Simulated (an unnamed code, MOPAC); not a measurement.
Scan of H2B (anion, charge -1), singlet: symmetric bend, bond length relaxed. Scanned: H-B-H angle. Other coordinates (B-H bond length) were minimised at PBE0/def2-TZVP.

Cartesian coordinates as functions of the variables (Å; names that start with a are angles):
```
B  0  0  0
H  r*sin(a/2)  0  r*cos(a/2)
H  -r*sin(a/2)  0  r*cos(a/2)
```

Methods: CCSDT/aug-cc-pVDZ = CCSDT on RHF/aug-cc-pVDZ, frozen core (unnamed code); MRCISD+Q/aug-cc-pVDZ = unnamed code with FIC MRCISD+Q on CASSCF(6,6)/aug-cc-pVDZ, frozen core; NEVPT4(SD)/aug-cc-pVDZ = unnamed code with FIC NEVPT4(SD) on CASSCF(6,6)/aug-cc-pVDZ, frozen core; CCSD(T)/aug-cc-pVDZ = CCSD(T) on RHF/aug-cc-pVDZ, frozen core (unnamed code); AM1, restricted, heats of formation (MOPAC); FCI/aug-cc-pVDZ = full CI/aug-cc-pVDZ, frozen core (unnamed code).

Energies in eV, each method relative to its own lowest point.

```
a / °   CCSDT/aug-cc-pVDZ  MRCISD+Q/aug-cc-pVDZ  NEVPT4(SD)/aug-cc-pVDZ  CCSD(T)/aug-cc-pVDZ    AM1  FCI/aug-cc-pVDZ
------  -----------------  --------------------  ----------------------  -------------------  -----  ---------------
180                 0.859                 0.814                   0.847                0.948      —            0.832
167.76              0.825                 0.782                   0.822                0.885  3.090            0.803
161.71              0.771                 0.737                   0.782                0.812  2.636            0.755
150.53              0.609                 0.594                   0.647                0.627  1.856            0.600
139.12              0.400                 0.390                   0.435                0.408  1.176            0.396
129.31              0.227                 0.221                   0.254                0.231  0.704            0.224
121.07              0.107                 0.104                   0.126                0.109  0.395            0.105
109.08              0.004                 0.003                   0.012                0.005  0.097            0.004
100.87              0.000                 0.000                   0.000                0.000  0.000            0.000
90.51               0.088                 0.089                   0.080                0.088  0.015            0.088
79.41               0.312                 0.315                   0.296                0.312  0.221            0.312
70.55               0.592                 0.597                   0.570                0.592  0.546            0.591
60                  1.040                 1.045                   1.010                1.042  1.127            1.038
```

Problem. Order the methods in the basis of the full CI by their root-mean-square error against it, after the best constant shift.

Solution. MRCISD+Q/aug-cc-pVDZ 0.0087, CCSDT/aug-cc-pVDZ 0.0090, NEVPT4(SD)/aug-cc-pVDZ 0.0226, CCSD(T)/aug-cc-pVDZ 0.0363 (eV).

A dash means that the run gave no value there, or that the column was ended at a point which the program doubted or which failed a test of continuity chosen for this set; such a test can also cut sound points.
